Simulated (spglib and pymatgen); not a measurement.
```cif
data_Ge6Zr10
_chemical_formula_sum 'Zr10 Ge6'
_space_group_name_H-M_alt 'P63/mcm'
_space_group_IT_number 193
_space_group_name_Hall '-P 6c 2'
_cell_length_a 8.07723
_cell_length_b 8.07723
_cell_length_c 5.61993
_cell_angle_alpha 90.000
_cell_angle_beta 90.000
_cell_angle_gamma 120.000
loop_
_atom_site_label
_atom_site_type_symbol
_atom_site_symmetry_multiplicity
_atom_site_Wyckoff_symbol
_atom_site_fract_x
_atom_site_fract_y
_atom_site_fract_z
_atom_site_occupancy
Zr1 Zr 6 g 0.25411 0.25411 0.75000 1
Zr2 Zr 4 d 0.33333 0.66667 0.00000 1
Ge1 Ge 6 g 0.38805 0.38805 0.25000 1
```

Q: Do the factor-group analysis of the Γ-point phonons.

A: Point group 6/mmm, 16 atoms in the primitive cell, 48 modes. Γ = 2A1g + 3A2g + B1g + 2B2g + 3E1g + 5E2g + 3A2u + 3B1u + 2B2u + 5E1u + 3E2u. Acoustic: A2u + E1u. IR active: 2A2u + 4E1u. Raman active: 2A1g + 3E1g + 5E2g. Silent: 3A2g + B1g + 2B2g + 3B1u + 2B2u + 3E2u. (Labels as in phonopy's character tables, standard setting.)

Q: Which tensor components does the point group allow?

A: 
```
Property                                                                               Result
------------------------  -------------------------------------------------------------------
Point group                                                                             6/mmm
Centre of inversion                                                                       yes
Chiral (Sohncke) group                                                                     no
Spontaneous polarisation                                                            forbidden
Dielectric tensor                                       2 independent; non-zero ε11, ε22, ε33
Piezoelectric tensor                                                                 all zero
Elastic tensor            5 independent; non-zero C11, C12, C13, C22, C23, C33, C44, C55, C66
```

(Cartesian frame: a along x, b in the xy plane; Voigt indices.)

Coordinates from mp-17706 of the Materials Project (computed, not measured). (spglib and pymatgen; tolerance 0.01 Å.)
